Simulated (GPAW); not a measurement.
# STM contrast on 1T-SnTe2 monolayer

What would a tunnelling microscope show on 1T-SnTe2 monolayer?

Method: GPAW, PAW setups; layer in a repeated cell with vacuum, relaxation of atoms and in-plane cell, in the first sound run; inputs show where later runs differ, in GPAW 26.7.0.

### 1. The structure

The cell holds 3 atoms: 2 Te and 1 Sn. Cell: a = 3.785 Å, b = 3.785 Å, c = 19.002 Å, α = 90.0°, β = 90.0°, γ = 120.0°. Vacuum lies along c.

Coordinates:

```cif
data_structure
_symmetry_space_group_name_H-M 'P 1'
_symmetry_Int_Tables_number 1
_cell_length_a 3.7846
_cell_length_b 3.7846
_cell_length_c 19.0023
_cell_angle_alpha 90.000
_cell_angle_beta 90.000
_cell_angle_gamma 120.000
_cell_volume 235.70
loop_
_atom_site_label
_atom_site_type_symbol
_atom_site_fract_x
_atom_site_fract_y
_atom_site_fract_z
_atom_site_occupancy
Te1 Te 0.66667 0.33333 0.42100 1
Sn2 Sn 0.00000 0.00000 0.50000 1
Te3 Te 0.33333 0.66667 0.57900 1
```

### 2. Relaxing the atoms

Forces are removed first; all later runs use this geometry.

Input file run.py:

```python
import json
import numpy as np
from ase import Atoms
from ase.filters import FrechetCellFilter
from ase.optimize import BFGS
from gpaw import GPAW, PW

slab = Atoms(
    ['Te', 'Sn', 'Te'],
    positions=[
        [1.89228, 1.09251, 8.00000],
        [0.00000, 0.00000, 9.50117],
        [-0.00000, 2.18501, 11.00235]],
    cell=[[3.78455, 0.0, 0.0], [-1.89228, 3.27752, 0.0], [0.0, 0.0, 19.0023]],
    pbc=[True, True, True])

slab.calc = GPAW(mode=PW(600), xc='PBE', kpts={'size': (9, 9, 1), 'gamma': True},
                 occupations={'name': 'fermi-dirac', 'width': 0.05}, nbands='200%',
                 convergence={'density': 1e-05}, maxiter=200,
                 symmetry={'tolerance': 1e-3}, txt='slab.txt')
result = {}
# The in-plane cell is free; stress needs a cell that repeats along all three vectors
path = []
opt = BFGS(FrechetCellFilter(slab, mask=[1, 1, 0, 0, 0, 1]), maxstep=0.2)
opt.attach(lambda: path.append((slab.get_potential_energy(), slab.positions.tolist(), slab.get_forces().tolist())))
result['relaxed'] = bool(opt.run(fmax=0.02, steps=45))
result['path'] = path
result['cell'] = slab.cell.tolist()
print('in-plane lattice', slab.cell.cellpar().round(4)[[0, 1, 5]])
energy = slab.get_potential_energy()
fermi = slab.calc.get_fermi_level()
v = slab.calc.get_electrostatic_potential().mean((0, 1)) - fermi
n = slab.calc.get_pseudo_density().mean((0, 1))
L = slab.cell[2, 2]
z = np.arange(len(v)) * L / len(v)
low, high = slab.positions[:, 2].min(), slab.positions[:, 2].max()
below, above = np.interp([low - 5.8, high + 5.8], z, v)
slopes = [np.interp(x, z, np.gradient(v, z)) for x in (low - 5.8, high + 5.8)]
eps = np.array([[slab.calc.get_eigenvalues(k, s) for k in range(len(slab.calc.get_ibz_k_points()))]
                for s in range(slab.calc.get_number_of_spins())]) - fermi
top, bottom = eps[eps < 0].max(), eps[eps > 0].min()
dipole = slab.get_dipole_moment()[2]
print(f'energy {energy:.4f} eV, Fermi level {fermi:.4f} eV, dipole {dipole:.5f} e A')
print(f'potential 5.8 A off the faces, from the Fermi level: lower {below:.4f} eV, upper {above:.4f} eV')
print(f'slope of the potential there: lower {slopes[0]:.5f}, upper {slopes[1]:.5f} eV/A')
print(f'nearest levels on the mesh: {top:.4f} and {bottom:.4f} eV')
print('magnetic moment', round(slab.get_magnetic_moment(), 3))
result.update(energy=energy, fermi=fermi, dipole=dipole, below=below, above=above, slopes=slopes, edges=[top, bottom],
              z=z.tolist(), v=v.tolist(), n=n.tolist(), positions=slab.positions.tolist(),
              forces=slab.get_forces(apply_constraint=False).tolist(), moments=slab.get_magnetic_moments().tolist())
json.dump(result, open('result.json', 'w'))
```

Run with:

```sh
$ OMP_NUM_THREADS=1 OPENBLAS_NUM_THREADS=1 python run.py
```

Log:

```text
Step          Energy          fmax
BFGS:    0       -8.499158        5.062338
BFGS:    1       -9.623615        3.228392
BFGS:    2      -10.579063        0.948689
BFGS:    3      -10.694420        0.296812
BFGS:    4      -10.706801        0.064918
BFGS:    5      -10.707122        0.028206
BFGS:    6      -10.707174        0.030384
BFGS:    7      -10.707350        0.030396
BFGS:    8      -10.707442        0.018407
in-plane lattice [  4.1187   4.1187 120.    ]
energy -10.7014 eV, Fermi level -1.4971 eV, dipole -0.00003 e A
potential 5.8 A off the faces, from the Fermi level: lower 5.1337 eV, upper 5.1323 eV
slope of the potential there: lower 0.00043, upper 0.00030 eV/A
nearest levels on the mesh: -0.0273 and 0.0309 eV
magnetic moment 0.0
```

It took 5.6 min on 1 thread of Arm Neoverse V2, shared host; peak memory 0.4 GiB.

This step gave:

```yaml
dipole_along_the_normal: -3.20e-5 e·Å
levels_nearest_the_fermi_level_on_the_mesh: -0.02730, 0.03091 eV from the Fermi level
```

Table of electrostatic potential energy of an electron (without an applied field's), less the Fermi level, planar mean by z:

```
z (Å)  electrostatic potential energy of an electron (without an applied field's), less the Fermi level, planar mean (eV)
    0                                                                                                                5.13
    1                                                                                                                5.13
    2                                                                                                                5.13
    3                                                                                                                5.13
    4                                                                                                                5.13
    5                                                                                                                5.11
    6                                                                                                                4.72
    7                                                                                                               -1.13
    8                                                                                                               -10.8
    9                                                                                                               -5.87
   10                                                                                                               -5.91
   11                                                                                                               -10.8
   12                                                                                                               -1.17
   13                                                                                                                4.71
   14                                                                                                                5.11
   15                                                                                                                5.13
   16                                                                                                                5.13
   17                                                                                                                5.13
   18                                                                                                                5.13
```

The pseudo valence density, planar mean oscillates, so the rows of the table below give means over windows of 1 Å about each position, cut where the curve ends. Its maxima inside the range that stand out by 2 % of the span (Å: e/Å³): 7.2: 0.224, 9.5: 0.993, 11.8: 0.224. Its minima: 7.7: 0.0849, 11.3: 0.0849.

Table of pseudo valence density, planar mean by z; means over each step:

z (Å), pseudo valence density, planar mean (e/Å³) and a bar:
```
        4      0.000 
        5      0.002 
        6      0.024 #
        7      0.159 #########
        8      0.191 ###########
        9      0.508 ##############################
       10      0.509 ##############################
       11      0.191 ###########
       12      0.160 #########
       13      0.024 #
       14      0.002 
       15      0.000
```

The relaxation lowered the energy of the cell by 2.21 eV (energies extrapolated to zero smearing; the optimiser's log prints free energies). The largest force left on a free atom is 0.0082 eV/Å.

### 3. The slab's potential

The work function is the vacuum plateau of the electrostatic potential less the Fermi level; a dipole layer lets the two faces have plateaus of their own.

This step: GPAW, PAW setups; slab in vacuum (GPAW 26.7.0).

The cell differs from the one that the last finished run ended in (c 19.002 → 19.570 Å).

Input file run.py:

```python
import json
import numpy as np
from ase import Atoms
from ase.dft.stm import STM
from gpaw import GPAW, PW

slab = Atoms(
    ['Te', 'Sn', 'Te'],
    positions=[
        [2.05937, 1.18898, 8.00000],
        [-0.00000, 0.00000, 9.78509],
        [0.00000, 2.37795, 11.57018]],
    cell=[[4.11874, 0.0, 0.0], [-2.05937, 3.56693, 0.0], [0.0, 0.0, 19.5702]],
    pbc=[True, True, False])

slab.calc = GPAW(mode=PW(400), xc='PBE', kpts={'size': (9, 9, 1), 'gamma': True},
                 occupations={'name': 'fermi-dirac', 'width': 0.05}, nbands='200%',
                 convergence={'density': 1e-05}, maxiter=200,
                 poissonsolver={'dipolelayer': 'xy'},
                 symmetry={'tolerance': 1e-3}, txt='slab.txt')
result = {}
energy = slab.get_potential_energy()
fermi = slab.calc.get_fermi_level()
v = slab.calc.get_electrostatic_potential().mean((0, 1)) - fermi
n = slab.calc.get_pseudo_density().mean((0, 1))
L = slab.cell[2, 2]
z = np.arange(len(v)) * L / len(v)
low, high = slab.positions[:, 2].min(), slab.positions[:, 2].max()
below, above = np.interp([low - 5.8, high + 5.8], z, v)
slopes = [np.interp(x, z, np.gradient(v, z)) for x in (low - 5.8, high + 5.8)]
eps = np.array([[slab.calc.get_eigenvalues(k, s) for k in range(len(slab.calc.get_ibz_k_points()))]
                for s in range(slab.calc.get_number_of_spins())]) - fermi
top, bottom = eps[eps < 0].max(), eps[eps > 0].min()
dipole = slab.get_dipole_moment()[2]
print(f'energy {energy:.4f} eV, Fermi level {fermi:.4f} eV, dipole {dipole:.5f} e A')
print(f'potential 5.8 A off the faces, from the Fermi level: lower {below:.4f} eV, upper {above:.4f} eV')
print(f'slope of the potential there: lower {slopes[0]:.5f}, upper {slopes[1]:.5f} eV/A')
print(f'nearest levels on the mesh: {top:.4f} and {bottom:.4f} eV')
print('magnetic moment', round(slab.get_magnetic_moment(), 3))
result.update(energy=energy, fermi=fermi, dipole=dipole, below=below, above=above, slopes=slopes, edges=[top, bottom],
              z=z.tolist(), v=v.tolist(), n=n.tolist(), positions=slab.positions.tolist(),
              forces=slab.get_forces(apply_constraint=False).tolist(), moments=slab.get_magnetic_moments().tolist())

# Images need the states of the whole zone, up to time reversal
slab.calc = slab.calc.fixed_density(symmetry={'point_group': False}, txt='states.txt', nbands='290%',
                                    convergence={'bands': 'CBM+1.3'})
stm = STM(slab)
result['stm'] = []
for bias in [-1.0, 1.0]:
    height = high + 3.5
    current = stm.get_averaged_current(bias, height)
    x, y, h = stm.scan(bias, current)
    i, f = divmod(height / L * stm.ldos.shape[2], 1)
    I = abs((1 - f) * stm.ldos[:, :, int(i)] + f * stm.ldos[:, :, int(i) + 1])
    print(f'bias {bias} V: mean current at 3.5 A {current:.4e}, corrugation {np.ptp(h):.4f} A')
    result['stm'].append(dict(bias=bias, current=current, h=(h - high).tolist(), I=I.tolist()))
json.dump(result, open('result.json', 'w'))
```

Log:

```text
energy -10.5542 eV, Fermi level -1.6015 eV, dipole -0.00075 e A
potential 5.8 A off the faces, from the Fermi level: lower 5.1313 eV, upper 5.1342 eV
slope of the potential there: lower 0.00002, upper -0.00002 eV/A
nearest levels on the mesh: -0.0268 and 0.0313 eV
magnetic moment 0.0
bias -1.0 V: mean current at 3.5 A 1.5922e-05, corrugation 0.4998 A
bias 1.0 V: mean current at 3.5 A 1.0881e-05, corrugation 0.1678 A
```

Elapsed: 90 s, on 1 thread; peak memory 0.43 GiB.

Numbers from this step:

```yaml
dipole_along_the_normal: -7.51e-4 e·Å
levels_nearest_the_fermi_level_on_the_mesh: -0.02684, 0.03130 eV from the Fermi level
upper_work_function: 5.134 eV
lower_work_function: 5.131 eV
corrugation_minus_1: 0.4998 Å
corrugation_1: 0.1678 Å
```

The electrostatic potential energy of an electron (without an applied field's), less the Fermi level, planar mean by z:

z (Å), electrostatic potential energy of an electron (without an applied field's), less the Fermi level, planar mean (eV) and a bar from the least value:
```
        0        5.1 ##############################
        1        5.1 ##############################
        2        5.1 ##############################
        3        5.1 ##############################
        4        5.1 ##############################
        5        5.1 ##############################
        6        4.9 ##############################
        7        2.1 #########################
        8      -13.9 
        9       -3.0 #################
       10      -10.5 #####
       11       -5.4 #############
       12       -6.8 ###########
       13        4.2 #############################
       14        5.1 ##############################
       15        5.1 ##############################
       16        5.1 ##############################
       17        5.1 ##############################
       18        5.1 ##############################
       19        5.1 ##############################
```

The pseudo valence density, planar mean by z:

```
z (Å)  pseudo valence density, planar mean (e/Å³)
  4.0                                      3.3e-5
  4.5                                      1.3e-4
  5.0                                      5.2e-4
  5.5                                     0.00202
  6.0                                     0.00844
  6.5                                      0.0324
  7.0                                       0.113
  7.5                                       0.218
  8.0                                      0.0949
  8.5                                       0.264
  9.0                                       0.275
  9.5                                       0.683
 10.0                                       0.792
 10.5                                       0.293
 11.0                                       0.277
 11.5                                       0.110
 12.0                                       0.212
 12.5                                       0.132
 13.0                                      0.0395
 13.5                                      0.0101
 14.0                                     0.00254
 14.5                                      6.2e-4
 15.0                                      1.6e-4
 15.5                                      3.9e-5
```

Tip height over the top atom over a1 and a2. Sample bias -1 V, constant current at the mean current 3.5 Å over the top atom.

Ten even steps from '_' (3.23 Å) to '@' (3.73 Å):
```
__..::--==++****########****++==--::..__
..::--==++**####%%%%%%####**++==--::....
::--==++**##%%%%@@@@%%%%##**++==--::....
--==++**##%%@@@@@@@@@@%%##**++==--::..::
==++**##%%@@@@@@@@@@@@%%##**++==::::::::
==**##%%@@@@@@@@@@@@@@%%##**==--::::::--
++**##%%@@@@@@@@@@@@%%##**++==--::::--==
++##%%@@@@@@@@@@@@@@%%##++==--::..::--==
**##%%@@@@@@@@@@@@%%##**++--::....::--++
**##%%%%@@@@@@%%%%##**++--::......::--++
**####%%%%%%%%####**++==::..____..::==++
++**##########**++++--::..______..::--++
++************++==--::..________..::--==
==++++++++++====--::..__________..::--==
============----::....________....::----
----------::::::..................::::::
::::::::::::::::::::::::::::::::::::::::
..........::::--------==--------::::....
____....::::--====++++++++====--::::....
____..::--====++++******++++====--::..__
```
Columns: a1 from 0 to 0.95; rows upwards: a2 from 0 to 0.95.

Local density of states summed over the bias window over a1 and a2. Sample bias -1 V, constant height 3.5 Å over the top atom.

Ten even steps from '0' (0.85 × 1e-5 arbitrary) to '9' (3.18 × 1e-5 arbitrary):
```
00012334555543321000
00123456666654321000
01234567777654321000
12345788888754321000
23457899998754321001
23568999998653211011
34678999987643211112
35678999876532110112
45678998765421100112
45678887654211000112
45667766542110000112
34555554321100000112
33444433211000000112
23333322110000000112
22222211100000000111
11111111000000000111
00000001111111111000
00000011111111111000
00000112222222211000
00001223344433221000
```
Columns: a1 from 0 to 0.95; rows upwards: a2 from 0 to 0.95.

Tip height over the top atom over a1 and a2. Sample bias 1 V, constant current at the mean current 3.5 Å over the top atom.

Values in Å, 12 rows by 16 columns, each cell a mean:
```
3.44 3.45 3.47 3.49 3.51 3.53 3.54 3.55 3.55 3.54 3.52 3.51 3.48 3.46 3.45 3.44
3.46 3.48 3.50 3.52 3.55 3.57 3.57 3.58 3.57 3.56 3.53 3.51 3.48 3.46 3.45 3.45
3.48 3.50 3.53 3.56 3.58 3.59 3.59 3.59 3.58 3.56 3.53 3.51 3.48 3.46 3.46 3.46
3.50 3.53 3.56 3.58 3.60 3.60 3.60 3.59 3.57 3.55 3.52 3.50 3.47 3.46 3.47 3.48
3.52 3.55 3.57 3.59 3.60 3.60 3.59 3.58 3.55 3.53 3.50 3.48 3.46 3.46 3.47 3.49
3.52 3.55 3.57 3.58 3.59 3.58 3.57 3.55 3.52 3.50 3.48 3.46 3.45 3.46 3.47 3.50
3.52 3.54 3.55 3.56 3.56 3.55 3.53 3.51 3.49 3.47 3.45 3.44 3.44 3.45 3.47 3.50
3.51 3.52 3.52 3.53 3.52 3.51 3.50 3.48 3.46 3.45 3.44 3.43 3.44 3.45 3.47 3.49
3.49 3.49 3.49 3.49 3.49 3.48 3.47 3.46 3.45 3.44 3.44 3.44 3.45 3.46 3.47 3.48
3.46 3.46 3.46 3.46 3.46 3.46 3.46 3.46 3.45 3.45 3.45 3.46 3.46 3.46 3.46 3.46
3.45 3.45 3.45 3.45 3.46 3.47 3.48 3.48 3.48 3.48 3.48 3.48 3.47 3.46 3.46 3.45
3.44 3.44 3.45 3.46 3.48 3.49 3.50 3.51 3.51 3.51 3.50 3.49 3.48 3.46 3.45 3.44
```
Columns: a1 from 0 to 0.95; rows upwards: a2 from 0 to 0.95.

Local density of states summed over the bias window over a1 and a2. Sample bias 1 V, constant height 3.5 Å over the top atom.

Values in units of 1e-5 arbitrary, 12 rows by 16 columns, each cell a mean:
```
0.9 1.0 1.0 1.1 1.1 1.2 1.2 1.2 1.2 1.2 1.2 1.1 1.0 1.0 0.9 0.9
1.0 1.0 1.1 1.2 1.2 1.3 1.3 1.3 1.3 1.3 1.2 1.1 1.0 1.0 0.9 0.9
1.0 1.1 1.2 1.3 1.3 1.4 1.4 1.4 1.3 1.3 1.2 1.1 1.0 1.0 1.0 1.0
1.1 1.2 1.3 1.3 1.4 1.4 1.4 1.4 1.3 1.2 1.2 1.1 1.0 1.0 1.0 1.0
1.1 1.2 1.3 1.4 1.4 1.4 1.4 1.3 1.3 1.2 1.1 1.0 1.0 1.0 1.0 1.1
1.2 1.2 1.3 1.3 1.4 1.3 1.3 1.2 1.2 1.1 1.0 1.0 1.0 1.0 1.0 1.1
1.2 1.2 1.2 1.3 1.3 1.2 1.2 1.1 1.1 1.0 0.9 0.9 0.9 1.0 1.0 1.1
1.1 1.1 1.2 1.2 1.2 1.1 1.1 1.0 1.0 0.9 0.9 0.9 0.9 1.0 1.0 1.1
1.1 1.1 1.1 1.1 1.1 1.0 1.0 1.0 0.9 0.9 0.9 0.9 0.9 1.0 1.0 1.0
1.0 1.0 1.0 1.0 1.0 1.0 1.0 1.0 1.0 1.0 1.0 1.0 1.0 1.0 1.0 1.0
0.9 0.9 0.9 1.0 1.0 1.0 1.0 1.0 1.0 1.0 1.0 1.0 1.0 1.0 1.0 0.9
0.9 0.9 0.9 1.0 1.0 1.1 1.1 1.1 1.1 1.1 1.1 1.1 1.0 1.0 0.9 0.9
```
Columns: a1 from 0 to 0.95; rows upwards: a2 from 0 to 0.95.

The potential is flat to 1.9e-5 eV/Å where it is read, so the vacuum is wide enough.

### 4. A changed run

One more run, with changed settings.

run.py, as its differences from that of step 3:

```diff
@@ -3,3 +3,2 @@
 from ase import Atoms
-from ase.dft.stm import STM
 from gpaw import GPAW, PW
@@ -15,5 +14,5 @@
 
-slab.calc = GPAW(mode=PW(400), xc='PBE', kpts={'size': (9, 9, 1), 'gamma': True},
+slab.calc = GPAW(mode=PW(400), xc='pbe96', kpts={'size': (9, 9, 1), 'gamma': True},
                  occupations={'name': 'fermi-dirac', 'width': 0.05}, nbands='200%',
-                 convergence={'density': 1e-05}, maxiter=200,
+                 convergence={'density': 1e-05}, maxiter=100,
                  poissonsolver={'dipolelayer': 'xy'},
@@ -42,16 +41,2 @@
               forces=slab.get_forces(apply_constraint=False).tolist(), moments=slab.get_magnetic_moments().tolist())
-
-# Images need the states of the whole zone, up to time reversal
-slab.calc = slab.calc.fixed_density(symmetry={'point_group': False}, txt='states.txt', nbands='290%',
-                                    convergence={'bands': 'CBM+1.3'})
-stm = STM(slab)
-result['stm'] = []
-for bias in [-1.0, 1.0]:
-    height = high + 3.5
-    current = stm.get_averaged_current(bias, height)
-    x, y, h = stm.scan(bias, current)
-    i, f = divmod(height / L * stm.ldos.shape[2], 1)
-    I = abs((1 - f) * stm.ldos[:, :, int(i)] + f * stm.ldos[:, :, int(i) + 1])
-    print(f'bias {bias} V: mean current at 3.5 A {current:.4e}, corrugation {np.ptp(h):.4f} A')
-    result['stm'].append(dict(bias=bias, current=current, h=(h - high).tolist(), I=I.tolist()))
 json.dump(result, open('result.json', 'w'))
```

Log:

```text
NameError: Unknown functional: pbe96.
```

The job ended after 0.6 s (1 thread; peak memory 0.1 GiB).

The run ended with an error.

The program's message: “NameError: Unknown functional: pbe96.”

The change that led to it: xc = "pbe96".

### 5. Outcome

```
work function, both faces : 5.13 eV
dipole along the normal   : -7.5e-4 e Å, near the numerical noise
corrugation at -1 V       : 0.500 Å
corrugation at 1 V        : 0.168 Å
```

The corrugation at constant current is largest at -1 V, where the tip height varies by 0.50 Å over the cell. Negative sample bias images filled states, positive bias empty ones. The images are of Tersoff-Hamann type: an s-wave tip, no tip-sample forces, heights closer than in a microscope. The starting lattice was a guess from atomic radii; the relaxation moved it by 9 %. The small printed dipole stands for a step of 9.3 meV from the lower to the upper face, and the probes find 2.9 meV; values this small are near the numerical noise of both. The layer's cell and atoms come from the relaxation; spin-orbit coupling and temperature are left out.

[Logs are printed without paths, hosts, clocks, repeated set-up lines and the standing remarks that a program may print on its own settings, such as how far it seeks lower states.]

[Hosts, paths, dates, database ids (printed as entryN), source tags and the programs' standing remarks are cut or masked in the printed files.]
